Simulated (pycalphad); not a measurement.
All values are pycalphad results on the COST 507 light-alloy database (1999) (1 atm), not direct measurements. These are 1990s assessments: newer ones move some temperatures and phases. Amounts are mole fractions of atoms.

Q: Give the equilibrium state of Mg-1Cu-15.3Zn (at.%) at 127 °C.

A: 
```
T = 400.00 K, P = 101325 Pa, N = 1 mol of atoms
G = -17079 J/mol, H = -543 J/mol, S = 41.34 J/(mol K)  (SER reference)
chemical potentials (J/mol): Mg -13483, Cu -61697, Zn -33835
phase             fraction      x(Mg)      x(Cu)      x(Zn)
HCP_A3              0.6935     0.9948    7.8e-10     0.0052
MGZN                0.3065     0.4800     0.0326     0.4874
```

Q: Give the equilibrium state of Mg-1Cu-15.3Zn (at.%) at 427 °C.

A: 
```
T = 700.00 K, P = 101325 Pa, N = 1 mol of atoms
G = -32421 J/mol, H = 12730 J/mol, S = 64.50 J/(mol K)  (SER reference)
chemical potentials (J/mol): Mg -28121, Cu -71685, Zn -53379
phase             fraction      x(Mg)      x(Cu)      x(Zn)
LIQUID              0.6708     0.7673     0.0149     0.2178
HCP_A3              0.3292     0.9791   1.84e-05     0.0209
```

Database names, with the compositions (at.%) that they take in these runs: MGZN: Zn 48 Mg 48 Cu 3. HCP_A3 is hcp.
